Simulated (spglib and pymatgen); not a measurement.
Space group Cmcm (No. 63); a = 4.2215 Å, b = 16.6924 Å, c = 4.0274 Å, α = 90.00°, β = 90.00°, γ = 90.00°

| atom | site | symmetry | x | y | z |
|---|---|---|---|---|---|
| Dy | 4c | m2m | 0.0000 | 0.0954 | 0.2500 |
| Sn | 4c | m2m | 0.0000 | 0.7416 | 0.2500 |
| Ge | 4c | m2m | 0.0000 | 0.4499 | 0.2500 |

Task: How many optical modes are there at Γ, of which symmetry, and which show in IR and Raman spectra?

Result: Point group mmm, 6 atoms in the primitive cell, 18 modes. Γ = 3Ag + 3B1g + 3B3g + 3B1u + 3B2u + 3B3u. Acoustic: B1u + B2u + B3u. IR active: 2B1u + 2B2u + 2B3u. Raman active: 3Ag + 3B1g + 3B3g. Silent: none. (Labels as in phonopy's character tables, standard setting.)

Structure: Materials Project mp-1080405, relaxed with DFT. Analysis: spglib and pymatgen, 0.01 Å.
